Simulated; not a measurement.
System: interstitial Li in amorphous Si27O24N20 (a melt-quenched model of 71 atoms) (charge state +1). The step: Li moves alone to another site; the atom moves 3.33 Å along (0.26, 0.22, -0.08) of the unit cell; the moving atom starts with neighbours N at 2.07; O at 1.87, O at 1.95 Å and ends with N at 2.20; O at 2.08, O at 2.36, O at 2.67; Si at 2.55 Å. DFT values are from the program (plane-wave PAW, 420 eV unless said) in a cell of 71 host sites, spin-restricted, static, with no finite-size correction. The charge state is imposed; whether it is stable for some Fermi level was not computed. Sites that were not tried may lie lower. The start lies 0.11 eV above the lowest site run (PBE). For the PBE band: the saddle point's order was not checked.

```
Level                                                              Forward barrier (eV)  Cost of the band or of the saddle's single point
-----------------------------------------------------------------  --------------------  ------------------------------------------------
CHGNet universal potential (has no charge state), its own band                     0.53                                                 -
PBE, the Γ point alone, band relaxed                                               0.43                     around 8 core-minutes (rough)
PBE, a 2×2×2 k-point mesh shifted by half a step, same geometries                  0.42                   around 2.1 core-minutes (rough)
r2SCAN at 500 eV, the Γ point alone, same geometries                                ___                      very roughly 60 core-seconds
```

**Question.** Some entries are withheld; supply them.

**Answer.** 
- r2SCAN at 500 eV, the Γ point alone, same geometries, Forward barrier (eV): 0.49

The program is a quantum-chemistry and plane-wave code.
